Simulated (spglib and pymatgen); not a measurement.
Here is the system:

```xyz
9
Lattice="6.9597 0.0000 0.0000 -3.4798 6.0273 0.0000 0.0000 0.0000 6.3514" Properties=species:S:1:pos:R:3 pbc="T T T"
K      0.0000     4.0182     5.3364
K      3.4798     2.0091     1.0150
Hg     0.0000     2.1933     2.1092
Hg     3.4798     3.8340     4.2421
Hg     1.5804     4.9306     2.1092
Hg     1.8995     1.0966     4.2421
Hg    -1.5804     4.9306     2.1092
Hg     5.0602     1.0966     4.2421
Hg     0.0000     0.0000     0.0000
```

Find the space group, the conventional cell and the occupied Wyckoff positions.

Trigonal, point group -3m, Pearson symbol hP9; the primitive cell holds 9 atoms. Sites, in one of the equivalent choices of origin:

Space group P-3m1 (No. 164); a = b = 6.9597 Å, c = 6.3514 Å, α = β = 90.00°, γ = 120.00°

```csv
atom,site,symmetry,x,y,z
K,2d,3m.,0.6667,0.3333,0.1598
Hg,6i,.m.,0.1819,0.3639,0.3321
Hg,1a,-3m.,0.0000,0.0000,0.0000
```

The structure is the DFT-relaxed one (GGA, GGA+U or r2SCAN) of Materials Project entry mp-31473. By spglib and pymatgen, symprec 0.01 Å.
